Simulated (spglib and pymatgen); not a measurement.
# Al$_{2}$HgTe$_{4}$ structure problem

An unreduced description of a crystal follows.

```xyz
7
Lattice="2.0244 -1.9680 -6.8453 3.2584 4.5730 4.8270 5.8694 -1.0624 4.3876" Properties=species:S:1:pos:R:3 pbc="T T T"
Al     6.8368     3.2238     5.1867
Al     3.2342     1.6949     3.3876
Hg     4.9143     2.7710    -0.4298
Te     7.5159     2.0283     0.4706
Te     9.2368     2.6996     6.1385
Te     3.6180     0.4833    -1.5326
Te     5.7427     1.1429     3.9980
```

Q: Find the space group, the conventional cell and the occupied Wyckoff positions.

A: Tetragonal, point group -4, Pearson symbol tI14; the primitive cell holds 7 atoms. Sites, in one of the equivalent choices of origin:

Space group I-4 (No. 82); a = 6.2264 Å, b = 6.2264 Å, c = 11.9073 Å, α = 90.00°, β = 90.00°, γ = 90.00°

| atom | site | symmetry | x | y | z |
|---|---|---|---|---|---|
| Al | 2d | -4.. | 0.5000 | 0.0000 | 0.2500 |
| Al | 2b | -4.. | 0.0000 | 0.0000 | 0.5000 |
| Hg | 2a | -4.. | 0.0000 | 0.0000 | 0.0000 |
| Te | 8g | 1 | 0.2270 | 0.2423 | 0.3629 |

Structure: Materials Project mp-7910, relaxed with DFT. Analysis: spglib and pymatgen, 0.01 Å.
